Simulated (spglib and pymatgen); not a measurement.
Space group Pnma (No. 62); a = 11.685 Å, b = 8.433 Å, c = 6.170 Å, α = β = γ = 90.00°

| atom | site | symmetry | x | y | z |
|---|---|---|---|---|---|
| Rb | 4c | .m. | 0.4276 | 0.2500 | 0.3613 |
| Rb | 8d | 1 | 0.1435 | 0.5075 | 0.3089 |
| P | 4c | .m. | 0.1148 | 0.2500 | 0.7216 |
| O | 8d | 1 | 0.1089 | 0.0990 | 0.8639 |
| O | 4c | .m. | 0.2278 | 0.2500 | 0.5897 |
| O | 4c | .m. | 0.0129 | 0.2500 | 0.5596 |

### Question
How many optical modes are there at Γ, of which symmetry, and which show in IR and Raman spectra?

### Answer
Point group mmm, 32 atoms in the primitive cell, 96 modes. Γ = 14Ag + 10B1g + 14B2g + 10B3g + 10Au + 14B1u + 10B2u + 14B3u. Acoustic: B1u + B2u + B3u. IR active: 13B1u + 9B2u + 13B3u. Raman active: 14Ag + 10B1g + 14B2g + 10B3g. Silent: 10Au. (Labels as in phonopy's character tables, standard setting.)

Coordinates from mp-558170 of the Materials Project (computed, not measured). (spglib and pymatgen; tolerance 0.01 Å.)
